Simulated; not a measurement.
# Phonons of HfZn in the Bh ordering, part 2 of 2

Question: is the lattice of HfZn in the Bh ordering stable, and if so, what are its coupling constant and resistivity?

DFT PBEsol, scalar-relativistic, plane waves, PAW.

So far. Step 2 (Relaxation): The largest force is now zero by symmetry and the largest stress component 0.0056 GPa. Step 3 (Tight relaxation): The largest force is now zero by symmetry and the largest stress component 0.0050 GPa, small enough for phonons. The relaxed cell has a = 2.925, c = 4.842 Å (conventional setting).

The structure was built from a prototype and need not be the compound's stable phase.

**4. Lattice stability: q 2×2×1, k 6×6×3**

Before any scattering is computed, the phonons show whether the structure is a minimum.

The input, input.yaml:

```yaml
crystal:
  lattice:
    - [2.9246715132, 2.8295e-06, 0.0]
    - [-1.462338207, 2.5328384134, 0.0]
    - [0.0, 0.0, 4.8418185711]
  atoms:
    - { symbol: Hf, position: [0.3333333333, 0.6666666667, 0.25] }
    - { symbol: Zn, position: [0.6666666667, 0.3333333333, 0.75] }
kpoints:
  mp_grid: { grid: [6, 6, 3] }
hamiltonian:
  xc: pbesol
scf:
  occupations: { method: methfessel_paxton, width: 0.2 }
output:
  eigenvalues: true
phonons:
  method: dfpt
  qmesh: [2, 2, 1]
  temperatures: { t_max: 1000, t_step: 50 }
  qpath:
    path:
      - [[0.0, 0.0, 0.0], [0.5, 0.0, 0.0], [0.33333333, 0.33333333, 0.0], [0.0, 0.0, 0.0], [0.0, 0.0, 0.5], [0.5, 0.0, 0.5], [0.33333333, 0.33333333, 0.5], [0.0, 0.0, 0.5]]
      - [[0.5, 0.0, 0.5], [0.5, 0.0, 0.0]]
      - [[0.33333333, 0.33333333, 0.5], [0.33333333, 0.33333333, 0.0]]
    npoints: 10
```

Started as:

```console
$ dft run input.yaml --threads 4 --pin off --max-ram 8192MiB --backend cpu --events-out ev --progress --plain --runs-dir out
```

Numbers of over 12 decimals in the logs are rounded to 6 here.

The log of the run:

```text
[...]
Crystal: 2 atoms, lattice volume = 35.867 Å³
Basis set: ecut = 420 eV, 701 PW (Γ), exchange–correlation on 40×40×72 points (8 copies of the dense FFT grid, shifted against one another)
Bands: 23, of which v1, the nominal top of the filled ones, is band 19 counted from 1 (18 counted from 0)
Symmetry: 12 space group operations
k-points: 14 of 108 (time reversal used)
[...]
SCF iter   1: F=—  HF=-18878.832028 eV  |F-HF|=—  |Δ(HF+E_count)|=         —  Δρ=6.94e-3  dr2=1.62e-2  ethr=1.77e-3  ⟨swp⟩=5.1  Hψ=1243  notcnv=0
[...]
SCF iter  11: F=-18878.828047 eV  HF=-18878.828047 eV  |F-HF|=1.09e-11  |Δ(HF+E_count)|=  3.64e-12  S|Δr|=    0.00e0  Δρ=9.73e-8  dr2=2.16e-12  ethr=1.00e-12  ⟨swp⟩=4.9  Hψ=1809  notcnv=0
SCF 1 converged in 11 iterations: F = -18878.828047 eV  dr2 = 2.16e-12
[...]
phonons: the bands overlap, so this run is a metal and interpolates without the dipole-dipole term. If the crystal is really an insulator or semiconductor, its LO-TO splitting is missing
NSCF: frozen V_eff on 14 k-points
[...]
DFPT response loops at q = (0, 0, 0) (fractional): preconditioner auto → Kerker (q_TF=auto, 2.755 Å⁻¹) (partly filled bands, converged f_vac=0.000); β = 1.00, the filter's whole step (`scf.mixing.beta` (0.50) is not read by the response loops under this deck's `scf.mixing.preconditioner`; to damp them name `kerker` or `kerker_dos`, under which they read `scf.mixing.beta`, and type it under 1.00, their step now; both keys bind the ground state too); Broyden in place of MSR1
[...]
SCF converged after 11 iterations
Stability not checked: this state was not tested for a lower state beside it, because cold or Methfessel-Paxton smearing, or corrected tetrahedra, fill the levels in a way that the test cannot read (fill_not_monotonic; see scf.lower_state_search)
Free energy (F): -18878.828047 eV
[...]
Internal energy: -18878.819389 eV  (E = F + TS)
E sigma→0 (E₀):  -18878.825882 eV
Entropy (-TS):   -0.008657 eV (-4.329 meV/atom)
Fermi energy:    16.531468 eV
[...]
--- Band table (eV; the first three rows and the last of 14) ---
  k-point 0: bands = [... 15 lower, 9.9220, 9.9220, 13.4601, 15.8497, 18.5882, 18.5882, 22.1318, 22.1318]
  k-point 1: bands = [... 15 lower, 9.9211, 9.9211, 11.6099, 15.9899, 18.6470, 18.6470, 22.0288, 22.0288]
  k-point 2: bands = [... 15 lower, 9.8050, 9.8961, 14.4000, 15.6550, 17.5910, 19.6316, 21.7442, 22.1243]
  k-point 13: bands = [... 15 lower, 9.7616, 14.8979, 15.4980, 16.3625, 17.0983, 17.1187, 20.8026, 21.6872]
--- Phonons (Γ-DFPT): 4 representative perturbations + reference (Σ response iterations 12) ---
  ASR residual: 5.348e-5 → 0.000e0 eV/Å²; symmetrization residual: 2.089e-6 eV/Å²
  ASR residual per site (eV/Å²): 4.39e-5 5.35e-5
  Γ frequencies (cm⁻¹): 0.00 0.00 0.00 96.93 96.93 187.48
--- Phonons (arbitrary-q DFPT): 2 irreducible q on the 2×2×1 mesh ---
  q = [0.0000, 0.0000, 0.0000] (star 1, of the zone-centre solve; hermiticity 6.76e-7, symmetrization 5.85e-8): -0.00 0.00 0.00 96.93 96.93 187.48
  q = [0.0000, -0.5000, 0.0000] (star 3, 6 solved perturbations in 212 linear systems a pass and spin channel, the states on 40 of 108 k-point pairs; hermiticity 2.04e-4, symmetrization 8.92e-5): -159.36 39.88 94.74 95.78 117.82 156.05
  sum rule: each row above includes the acoustic sum rule's correction from the zone centre's row sums; it moved no ω² by more than (0.47 cm⁻¹)²
  mesh force constants: q→R imaginary residual 8.76e-18; ASR residual 5.348e-5 → 0.000e0 eV/Å²; symmetrization residual 6.217e-15 eV/Å²
  interpolated dispersion: 93 rows × 6 modes
  density of states and harmonic sums: on the 24×24×13 q-mesh, interpolated from the force constants of a 2×2×1 supercell (no non-analytic term)
  largest difference from the sums on the solved wave vectors: F 6.32e-2 eV, S 8.20e-5 and C_V 2.08e-5 eV/K
  zero-point energy: 0.029367 eV/cell   skipped modes (ω ≤ 0): 539, of them read as no rigid motion or as one in doubt: 536 (1.281e0 modes/cell left out, lowest -159.36 cm⁻¹)   left out of the sums: 2.13e-1 of the cell's modes: C_V's classical limit lies that fraction below 3 k_B per atom; for a crystal, a wire or a layer, F and S can be off by more, and a phonons.interpolated_qmesh denser along its periods is the remedy for the sampling
```

It took 8.2 s on 4 threads of Intel Xeon Platinum 8488C (Sapphire Rapids), shared host; peak memory 0.58 GiB.

Reading the cycles: dr2 is the Hartree energy of the density residual (eV), the measure of convergence; HF is the Harris–Foulkes estimate of the energy, which meets the free energy F at convergence.

Numbers from this step:

```yaml
share_of_imaginary_modes_in_the_plain_interpolation_between_solved_wavevectors: 0.2134
highest_frequency_solved_or_plainly_interpolated: 187.5 cm⁻¹
```

Solved on the 2×2×1 mesh alone; all other wavevectors are interpolated, and an axis with one point has no dispersion of its own. Phonon branches along the path, in cm⁻¹:

```
    point  branch 1  branch 2  branch 3  branch 4  branch 5  branch 6
        Γ         0         0         0        97        97       188
  halfway      -109        27        61        96       104       175
        M      -159        40        95        96       118       156
  halfway      -146       -44        92       100       113       153
        K      -110      -110       102       102       106       148
  halfway      -116        -8        70        94       106       171
        Γ         0         0         0        97        97       188
  halfway        32        32        62        91        91       177
        A        50        50        83        83        97       160
  halfway      -107        59        81       101       102       155
        L      -159        67        78       105       118       150
  halfway      -146       -32        87       106       113       149
        H      -110      -110       102       102       106       148
  halfway      -114        43        83       102       104       154
        A        50        50        83        83        97       160
jump to L      -159        67        78       105       118       150
  halfway      -159        51        89       100       118       153
        M      -159        40        95        96       118       156
jump to H      -110      -110       102       102       106       148
  halfway      -110      -110       102       102       106       148
        K      -110      -110       102       102       106       148
```

The phonon branches as a text plot (rows in cm⁻¹):

```
    180 |****              ******
    166 |    ***        ***      ****                 ***
    151 |       ********             *****************   ********
    137 |
    122 |       ***                       **             ****
    108 |    ***   *********           **************    **  ****
     94 |************ *****************      ** ***  **** ***
     79 |     *          *       ************      *******
     65 |    *            *            *****             *
     50 |   *              *    * *****             ***** **
     36 |  * *****          *    * *                   *    *
     21 | ***     *        * * **           *      *
      7 |**                 ****
     -8 |                 *         *
    -22 |*                   *
    -37 | *              *                        *   *
    -51 |               *   *        *       *
    -65 |  *       *   *                         *   *
    -80 |                             *
    -94 |   *       * *    *                  * *
   -109 |            *    *                    *    *        ****
   -123 |    *      * *  *             *      * *  *
   -138 |     *    *   **               *    *   **
   -152 |      ****                      ****            ****
         Γ      M    K        Γ   A       L    H       A|L M|H  K
```

Lowest modes at the softest wavevector of the mesh. The modes at q = (0.000, 0.500, 0.000) (shares of kinetic energy by element, %) (negative means imaginary):

| mode | frequency (cm⁻¹) | Hf % | Zn % |
| --- | --- | --- | --- |
| 1 | -159.4 | 100 | 0 |
| 2 | 39.9 | 62 | 38 |
| 3 | 94.7 | 38 | 62 |
| 4 | 95.8 | 87 | 13 |
| 5 | 117.8 | 0 | 100 |
| 6 | 156.0 | 13 | 87 |

Displacements in mode 1 (-159.4 cm⁻¹), the largest set to 1, in the home cell:
```
Hf1  0.00 -1.00  0.00
Zn2  0.00 -0.05  0.00
```

Displacements in mode 6 (156.0 cm⁻¹), the largest set to 1, in the home cell:
```
Hf1  0.00  0.00 -0.23
Zn2  0.00  0.00  1.00
```

Among the solved wavevectors the lowest mode, translations apart, is -159 cm⁻¹, imaginary.

**5. Phonons by linear response: q 3×3×2, k 9×9×4**

An imaginary mode on so few k-points may come from the sampling, so the phonons are repeated with another q and k mesh.

input.yaml: that of step 4 with these lines changed.

```diff
@@ -9,3 +9,3 @@
 kpoints:
-  mp_grid: { grid: [6, 6, 3] }
+  mp_grid: { grid: [9, 9, 4] }
 hamiltonian:
@@ -18,3 +18,3 @@
   method: dfpt
-  qmesh: [2, 2, 1]
+  qmesh: [3, 3, 2]
   temperatures: { t_max: 1000, t_step: 50 }
```

The log of the run:

```text
Warning: phonons: the dynamical matrix that this run interpolates holds no multipole term above the dipole-dipole one, and a site of this crystal is no centre of inversion, so its interpolated transverse optical and acoustic branches and sound speeds can stay off near Gamma, and the density of states and the thermodynamics with them. What a run solves at a wave vector of phonons.qpoints, Gamma apart, where the deck admits one, is free of this, and under fd what a larger phonons.supercell samples
[...]
Crystal: 2 atoms, lattice volume = 35.867 Å³
Basis set: ecut = 420 eV, 701 PW (Γ), exchange–correlation on 40×40×72 points (8 copies of the dense FFT grid, shifted against one another)
Bands: 23, of which v1, the nominal top of the filled ones, is band 19 counted from 1 (18 counted from 0)
Symmetry: 12 space group operations
k-points: 36 of 324 (time reversal used)
[...]
SCF iter   1: F=—  HF=-18878.869272 eV  |F-HF|=—  |Δ(HF+E_count)|=         —  Δρ=6.95e-3  dr2=1.53e-2  ethr=1.77e-3  ⟨swp⟩=5.0  Hψ=3201  notcnv=0
[...]
SCF iter  10: F=-18878.865519 eV  HF=-18878.865519 eV  |F-HF|=7.28e-12  |Δ(HF+E_count)|=  2.18e-11  S|Δr|=    0.00e0  Δρ=4.99e-8  dr2=4.37e-13  ethr=1.00e-12  ⟨swp⟩=6.5  Hψ=4358  notcnv=0
SCF 1 converged in 10 iterations: F = -18878.865519 eV  dr2 = 4.37e-13
[...]
SCF iter   1: F=—  HF=-18878.865520 eV  |F-HF|=—  |Δ(HF+E_count)|=         —  Δρ=2.67e-7  dr2=4.28e-11  ethr=3.03e-8  ⟨swp⟩=3.6  Hψ=5890  notcnv=0
eigensolver tolerance schedule: the retry pair's looser diagonalisation over-reported the residual by 268692.20 of it (diagonalisation noise at an unbounded share of the residual, at the tolerance the schedule requests for it); recorded, not acted on — ethr = c·dr2/N_el stays at c = 1.0e-1
[...]
SCF iter   2: F=—  HF=-18878.865519 eV  |F-HF|=—  |Δ(HF+E_count)|=   6.90e-7  S|Δr|=    0.00e0  Δρ=3.14e-7  dr2=1.28e-10  ethr=1.00e-12  ⟨swp⟩=3.8  Hψ=2371  notcnv=0
SCF iter   3: F=-18878.865519 eV  HF=-18878.865519 eV  |F-HF|=7.28e-12  |Δ(HF+E_count)|=  2.91e-11  S|Δr|=    0.00e0  Δρ=1.26e-7  dr2=9.92e-12  ethr=1.00e-12  ⟨swp⟩=3.1  Hψ=2790  notcnv=0
SCF 2 converged in 3 iterations: F = -18878.865519 eV  dr2 = 9.92e-12
[...]
SCF converged after 10 iterations
[...]
Free energy (F): -18878.865519 eV
[...]
Internal energy: -18878.871913 eV  (E = F + TS)
E sigma→0 (E₀):  -18878.867117 eV
Entropy (-TS):   0.006394 eV (3.197 meV/atom)
Fermi energy:    16.737842 eV
Step filling:    the computed levels leave a gap of 0.1687 eV = 0.8 smearing widths at the electron count; against every level under it full and every level over it empty, smearing changes F+E_penalty+E_count by +3.118 meV and its σ→0 estimate by +1.519 meV
[...]
--- Band table (eV; the first three rows and the last of 36) ---
  k-point 0: bands = [... 15 lower, 9.9319, 9.9319, 13.4493, 15.8502, 18.5702, 18.5702, 22.1191, 22.1191]
  k-point 1: bands = [... 15 lower, 9.9314, 9.9314, 12.2672, 15.9577, 18.6090, 18.6090, 22.0508, 22.0508]
  k-point 2: bands = [... 15 lower, 9.9306, 10.1400, 10.4750, 16.0019, 18.6491, 18.6491, 21.9823, 21.9823]
  k-point 35: bands = [... 15 lower, 9.7578, 14.7734, 15.3321, 16.3849, 17.0901, 18.0650, 19.3782, 22.4130]
[...]
ASR residual: 2.393e-5 → 0.000e0 eV/Å²; symmetrization residual: 3.817e-6 eV/Å²
  ASR residual per site (eV/Å²): 4.56e-6 2.39e-5
  Γ frequencies (cm⁻¹): 0.00 0.00 0.00 98.80 98.80 191.75
--- Phonons (arbitrary-q DFPT): 6 irreducible q on the 3×3×2 mesh ---
[...]
interpolated dispersion: 93 rows × 6 modes
[...]
```

Elapsed: 74 s, on 4 threads; peak memory 0.95 GiB; 4.6 min of CPU time.

This step gave:

```yaml
share_of_imaginary_modes_in_the_plain_interpolation_between_solved_wavevectors: 0.0077
highest_frequency_solved_or_plainly_interpolated: 191.8 cm⁻¹
```

Solved on the 3×3×2 mesh alone; all other wavevectors are interpolated. The phonon branches at the labelled points (cm⁻¹):

| point | branch 1 | branch 2 | branch 3 | branch 4 | branch 5 | branch 6 |
| --- | --- | --- | --- | --- | --- | --- |
| Γ | 0 | 0 | 0 | 99 | 99 | 192 |
| halfway | 43 | 54 | 90 | 99 | 121 | 183 |
| M | 49 | 102 | 105 | 106 | 157 | 165 |
| halfway | 60 | 102 | 111 | 118 | 152 | 163 |
| K | 60 | 108 | 122 | 136 | 139 | 158 |
| halfway | 63 | 66 | 79 | 109 | 126 | 180 |
| Γ | 0 | 0 | 0 | 99 | 99 | 192 |
| halfway | 32 | 32 | 72 | 92 | 92 | 183 |
| A | 51 | 51 | 80 | 80 | 111 | 167 |
| halfway | 67 | 78 | 82 | 117 | 117 | 170 |
| L | 47 | 82 | 94 | 125 | 143 | 180 |
| halfway | -17 | 101 | 107 | 123 | 140 | 174 |
| H | -41 | 114 | 120 | 125 | 132 | 167 |
| halfway | 51 | 89 | 91 | 118 | 123 | 171 |
| A | 51 | 51 | 80 | 80 | 111 | 167 |
| jump to L | 47 | 82 | 94 | 125 | 143 | 180 |
| halfway | 64 | 72 | 102 | 120 | 148 | 174 |
| M | 49 | 102 | 105 | 106 | 157 | 165 |
| jump to H | -41 | 114 | 120 | 125 | 132 | 167 |
| halfway | 34 | 111 | 121 | 130 | 136 | 163 |
| K | 60 | 108 | 122 | 136 | 139 | 158 |

The phonon branches as a text plot (rows in cm⁻¹):

```
    187 |****              ******
    177 |    **          **      *      *****            **
    168 |      ****    **         ******     ************  ****
    158 |       *******                                     *  **
    148 |      *   ** **                                 ***
    138 |     *      *  **              ******* ***           ***
    129 |    *      * *   *            *  **   *   *     *   ***
    119 |          ******  *          ****  *********     ** ****
    109 |  **   ******** **       ****       ******  ****  ******
    100 |***********   **  *****      *     *     **     ** *
     90 |      *        *       **   * *****       ***     *
     80 |   * *          ***      **********         *****
     71 |    *          **          ***              *    *
     61 |  *       *****  *     *  **  **             **  *     *
     51 |    ******        **     **     **         *  *** **
     41 | * *                    *         *                   *
     32 |  *                   *                   *
     22 |**                 **  *
     12 |*                   * *            *     *           *
      3 |                     *
     -7 |
    -17 |
    -26 |                                    *   *
    -36 |                                     ***            *
         Γ      M    K        Γ   A       L    H       A|L M|H  K
```

Lowest modes at the softest wavevector of the mesh. Modes at q = (0.333, 0.333, 0.500), with each element's share of the kinetic energy (negative means imaginary):

| mode | frequency (cm⁻¹) | Hf % | Zn % |
| --- | --- | --- | --- |
| 1 | -41.0 | 39 | 61 |
| 2 | 113.9 | 0 | 100 |
| 3 | 120.3 | 61 | 39 |
| 4 | 125.3 | 82 | 18 |
| 5 | 132.0 | 100 | 0 |
| 6 | 166.7 | 18 | 82 |

Displacements in mode 1 (-41.0 cm⁻¹), the largest set to 1, in the home cell (x, y, z of the real part, then of the imaginary part):
```
Hf1  0.00  0.00 -0.68  0.00  0.00  0.00
Zn2 -0.87  0.50  0.00  0.50  0.87  0.00
```

Displacements in mode 3 (120.3 cm⁻¹), the largest set to 1, in the home cell (x, y, z of the real part, then of the imaginary part):
```
Hf1  0.00  0.00 -1.00  0.00  0.00  0.00
Zn2  0.80 -0.46  0.00 -0.46 -0.80  0.00
```

Phonopy on the run's constants, 21x21x11 mesh, Gaussian sigma 2.0 cm⁻¹. Modes against wavenumber; read off at these points; values in 1/cm⁻¹/cell:

```
wavenumber (cm⁻¹)       Hf       Zn
            -45.0        0        0
            -40.0   2.6e-4   4.1e-4
            -35.0   5.0e-4   8.4e-4
            -30.0   4.0e-4   6.8e-4
            -25.0   8.1e-4  0.00148
            -20.0   5.3e-4   9.6e-4
            -15.0   6.6e-4  0.00125
            -10.0   8.3e-5   1.6e-4
             -5.0   5.6e-6        0
              0.0   8.6e-5   3.0e-5
              5.0   1.7e-4   2.2e-4
             10.0   7.9e-4   9.4e-4
             15.0  0.00178  0.00216
             20.0  0.00184  0.00154
             25.0  0.00266  0.00218
             30.0  0.00499  0.00482
             35.0  0.00586  0.00601
             40.0  0.00752  0.00689
             45.0   0.0110   0.0112
             50.0   0.0152   0.0189
             55.0   0.0226   0.0324
             60.0   0.0177   0.0303
             65.0   0.0128   0.0155
             70.0   0.0121   0.0108
             75.0   0.0120   0.0127
             80.0   0.0140   0.0218
             85.0   0.0166   0.0226
             90.0   0.0214   0.0245
             95.0   0.0320   0.0316
             99.2   0.0394   0.0387
            100.0   0.0397   0.0385
            100.8     0.04   0.0383
            105.0   0.0381   0.0353
            110.0   0.0361   0.0292
            115.0   0.0372   0.0237
            118.6   0.0445   0.0253
            120.0   0.0442   0.0256
            125.0   0.0229  0.00891
            130.0   0.0138  0.00169
            135.0   0.0222  0.00390
            140.0   0.0330  0.00883
            141.2   0.0338  0.00952
            145.0   0.0285  0.00688
            150.0   0.0144  0.00239
            155.0  0.00507   7.2e-4
            160.0   8.3e-4  0.00499
            165.0  0.00441   0.0190
            170.0   0.0143   0.0479
            171.9   0.0188   0.0577
            173.6   0.0198   0.0573
            175.0   0.0177   0.0479
            180.0  0.00694   0.0186
            185.0  0.00296  0.00915
            190.0  0.00127  0.00367
            195.0   5.5e-5   1.6e-4
            200.0        0        0
```

No LO-TO term; unit eigenvectors of the mass-weighted matrix. Modes at Γ, with each element's share of the kinetic energy:

```
mode  frequency (cm⁻¹)  symmetry  Hf %  Zn %
   1               0.0   unnamed    73    27
   2               0.0   unnamed    73    27
   3               0.0   unnamed    73    27
   4              98.8        E'    27    73
   5              98.8        E'    27    73
   6             191.8      A2''    27    73
```

Displacements in mode 5 (98.8 cm⁻¹), the largest set to 1:
```
Hf1  0.00 -0.37  0.00
Zn2  0.00  1.00  0.00
```

Displacements in mode 6 (191.8 cm⁻¹), the largest set to 1:
```
Hf1  0.00  0.00 -0.37
Zn2  0.00  0.00  1.00
```

Among the solved wavevectors the lowest mode, translations apart, is -41 cm⁻¹, imaginary.

**6. Results**

* phonon run of the rows without a label of their own: PBEsol, q 3×3×2, k 9×9×4
* softest mode on the q mesh: -41 cm⁻¹ at q = (0.333, 0.333, 0.5)
* highest frequency, solved or plainly interpolated: 192 cm⁻¹

**Reading.** The lattice is dynamically unstable at this level: a mode at q = (0.333, 0.333, 0.5) is imaginary, 41i cm⁻¹, so no harmonic coupling constant or resistivity is defined for this structure. These meshes are coarse, and single modes of a metal can move by tens of cm⁻¹ with the k mesh. The coarser mesh found an imaginary mode at another wavevector, which this mesh lacks. Spin–orbit coupling, left out here, matters for Hf. The structure was built by hand as an ordered model, and its stability against other phases was not tested.

[Logs are printed without paths, hosts, clocks, repeated set-up lines and the standing remarks that a program may print on its own settings, such as how far it seeks lower states.]

[Hosts, paths, dates, database ids (printed as entryN), source tags and the programs' standing remarks are cut or masked in the printed files.]
